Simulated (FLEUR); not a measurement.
How far to go with the k-point mesh: Li₂Se (I4mm, 3 atoms in the cell)

```yaml
crystal:
  lattice:
    - [0.00000, 2.98500, 2.98500]
    - [2.98500, 0.00000, 2.98500]
    - [2.98500, 2.98500, 0.00000]
  atoms:
    - { symbol: Li, position: [0.25000, 0.25000, 0.25000] }
    - { symbol: Li, position: [0.75000, 0.75000, 0.75000] }
    - { symbol: Se, position: [0.00838, 0.00838, 0.99162] }
```

Method of the run: LDA (Vosko-Wilk-Nusair), all-electron FLAPW (FLEUR), scalar-relativistic valence run with FLEUR.

Base settings: Kmax = 3.8 1/bohr; GmaxXC = 11.4 1/bohr; xcFunctional = vwn; jspins = 1; l_soc = F; mode = hist; fermiSmearingEnergy = 0.00036749 Htr; mesh (inpgen div1-3) = 3 3 3; inpgen gamma flag = false; Gmax = 11.4 1/bohr.

Moved along: kpt_gamma.

The second cell is the first with its lattice scaled by 0.98.

Only quantities that move along the ladder and can be compared are tabulated.

Core times come from one kind of shared machine, to one figure; runs under 30 s give none.

The starting cell has typed, rounded lattice constants, without a prior relaxation at this level. Its lattice was rescaled by up to half a per cent. One atom was moved a little off its site on purpose. Values depend on the basis (sphere radii, cutoffs, local orbitals), which need not be converged.

```tsv
kpt_div	free energy less the last step's (meV/atom)	energy of the compressed cell less the first (meV/atom)	gap on the mesh (eV)	core time / last (rough)
2 2 2	220.20	13.03	2.735	–
3 3 3	25.09	-2.99	3.318	–
4 4 4	3.96	-4.72	2.923	–
5 5 5	0.70	-5.04	3.192	–
6 6 6	0.15	-5.12	2.930	0.09
7 7 7	0.02	-5.12	3.068	0.1
8 8 8	0.01	-5.14	2.930	0.2
9 9 9	0.00	-5.13	3.015	0.3
10 10 10	0.00	-5.12	2.931	0.2
11 11 11	0.01	-5.13	2.988	0.6
12 12 12	0.00	-5.13	2.931	0.7
15 15 15	0.00	-5.13	2.962	1
```

Coarsest kpt_div that holds the energy of the compressed cell less the first within 2 meV/atom of the last step, with all finer ones: 4 4 4; the step before is off by 2.1 meV/atom.

Coarsest kpt_div that holds the free energy within 5 meV/atom of the last step, with all finer ones: 4 4 4; the step before is off by 25 meV/atom.

The energy difference between the two cells stays within 1 meV/atom of the last step's from 4 4 4 on, the total only from 5 5 5 on: much of the error is common to both cells and cancels.

The gap on the mesh jumps up and down from mesh to mesh; it is no smooth measure of convergence.
